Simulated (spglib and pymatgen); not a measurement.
# Ti6PtAu: a form to analyse

Space group Pm-3 (No. 200); a = 5.056 Å, b = 5.056 Å, c = 5.056 Å, α = 90.00°, β = 90.00°, γ = 90.00°

| atom | site | symmetry | x | y | z |
|---|---|---|---|---|---|
| Ti | 6f | mm2.. | 0.0000 | 0.5000 | 0.2464 |
| Pt | 1a | m-3. | 0.0000 | 0.0000 | 0.0000 |
| Au | 1b | m-3. | 0.5000 | 0.5000 | 0.5000 |

Q: List the spots of the zero-order Laue zone for the beam along [210].

A: one of each Friedel pair, out to 0.97 1/Å (kinematic intensities, thin crystal, no double diffraction; above 0.5 % of the strongest):

```
hkl      g (1/Å)  d (Å)  I (%)
-------  -------  -----  -----
002        0.396  2.528    100
1 -2 0     0.442  2.261     37
1 -2 1     0.484  2.064     73
1 -2 -1    0.484  2.064     73
1 -2 3     0.740  1.351     31
1 -2 -3    0.740  1.351     31
004        0.791  1.264     72
2 -4 0     0.884  1.131     22
2 -4 1     0.906  1.103    7.1
2 -4 -1    0.906  1.103    7.1
1 -2 4     0.906  1.103    7.1
1 -2 -4    0.906  1.103    7.1
2 -4 2     0.969  1.032    3.1
2 -4 -2    0.969  1.032    3.1
```

Structure: Materials Project mp-1217024, relaxed with DFT. Analysis: spglib and pymatgen, 0.01 Å.
